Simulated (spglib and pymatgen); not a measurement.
Space group F-43m (No. 216); a = b = c = 6.171 Å, α = β = γ = 90.00°

| atom | site | symmetry | x | y | z |
|---|---|---|---|---|---|
| Be | 16e | .3m | 0.3734 | 0.3734 | 0.3734 |
| Al | 4d | -43m | 0.7500 | 0.7500 | 0.7500 |
| Cr | 4a | -43m | 0.0000 | 0.0000 | 0.0000 |

Question: List all atoms of the conventional cell.

Answer: 24 atoms, in fractional coordinates:

```csv
atom,x,y,z
Be,0.1266,0.1266,0.3734
Be,0.1266,0.3734,0.1266
Be,0.1266,0.6266,0.8734
Be,0.1266,0.8734,0.6266
Be,0.3734,0.1266,0.1266
Be,0.3734,0.3734,0.3734
Be,0.3734,0.6266,0.6266
Be,0.3734,0.8734,0.8734
Be,0.6266,0.1266,0.8734
Be,0.6266,0.3734,0.6266
Be,0.6266,0.6266,0.3734
Be,0.6266,0.8734,0.1266
Be,0.8734,0.1266,0.6266
Be,0.8734,0.3734,0.8734
Be,0.8734,0.6266,0.1266
Be,0.8734,0.8734,0.3734
Al,0.2500,0.2500,0.7500
Al,0.2500,0.7500,0.2500
Al,0.7500,0.2500,0.2500
Al,0.7500,0.7500,0.7500
Cr,0.0000,0.0000,0.0000
Cr,0.0000,0.5000,0.5000
Cr,0.5000,0.0000,0.5000
Cr,0.5000,0.5000,0.0000
```

Coordinates from mp-1227276 of the Materials Project (computed, not measured). (spglib and pymatgen; tolerance 0.01 Å.)
